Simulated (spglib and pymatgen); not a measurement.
```
CELL_PARAMETERS angstrom
      6.13334     0.00000     0.00000
     -3.06667     5.31163     0.00000
      0.00000     0.00000     5.71397
ATOMIC_POSITIONS crystal
  Sm 0.33333 0.66667 0.75000
  Sm 0.66667 0.33333 0.25000
  Cr 0.00000 0.00000 0.00000
  Cr 0.00000 0.00000 0.50000
  Ge 0.38477 0.19238 0.75000
  Ge 0.61523 0.80762 0.25000
  Ge 0.19238 0.38477 0.25000
  Ge 0.80762 0.61523 0.75000
  Ge 0.80762 0.19238 0.75000
  Ge 0.19238 0.80762 0.25000
```

Problem. Write the same structure as an XYZ file.

Solution. 
```xyz
10
Lattice="6.1333 0.0000 0.0000 -3.0667 5.3116 0.0000 0.0000 0.0000 5.7140" Properties=species:S:1:pos:R:3 pbc="T T T"
Sm     0.0000     3.5411     4.2855
Sm     3.0667     1.7705     1.4285
Cr     0.0000     0.0000     0.0000
Cr     0.0000     0.0000     2.8570
Ge     1.7699     1.0219     4.2855
Ge     1.2967     4.2898     1.4285
Ge     0.0000     2.0437     1.4285
Ge     3.0667     3.2679     4.2855
Ge     4.3634     1.0219     4.2855
Ge    -1.2967     4.2898     1.4285
```

Structure: Materials Project mp-13009, relaxed with DFT. (spglib and pymatgen; tolerance 0.01 Å.)
